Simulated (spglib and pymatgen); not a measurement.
## WS2 in P-6m2

Space group P-6m2 (No. 187); a = b = 3.184 Å, c = 16.951 Å, α = β = 90.00°, γ = 120.00°

```json
[
 {"atom": "W", "site": "1a", "symmetry": "-6m2", "x": "0.0000", "y": "0.0000", "z": "0.0000"},
 {"atom": "S", "site": "2h", "symmetry": "3m.", "x": "0.3333", "y": "0.6667", "z": "0.0920"}
]
```

In a 2×2×2 supercell of the conventional cell, repeated periodically, the W atom at (0.0000, 0.0000, 0.0000) of the first cell is replaced by Sc; no atom relaxes.

Which space group has the crystal after this change?

Hexagonal, point group -6m2 (order 12, from 12), Pearson symbol hP24. Sites in one of the equivalent settings:

Space group P-6m2 (No. 187); a = 6.3670 Å, b = 6.3670 Å, c = 33.9012 Å, α = 90.00°, β = 90.00°, γ = 120.00°

```csv
atom,site,symmetry,x,y,z
Sc,1a,-6m2,0.0000,0.0000,0.0000
W,1b,-6m2,0.0000,0.0000,0.5000
W,3j,mm2,0.0000,0.5000,0.0000
W,3k,mm2,0.5000,0.5000,0.5000
S,6n,.m.,0.1667,0.3333,0.4540
S,6n,.m.,0.1667,0.3333,0.0460
S,2i,3m.,0.6667,0.3333,0.4540
S,2i,3m.,0.6667,0.3333,0.0460
```

The structure is the DFT-relaxed one (GGA, GGA+U or r2SCAN) of Materials Project entry mp-1023937. (spglib and pymatgen; tolerance 0.01 Å.)
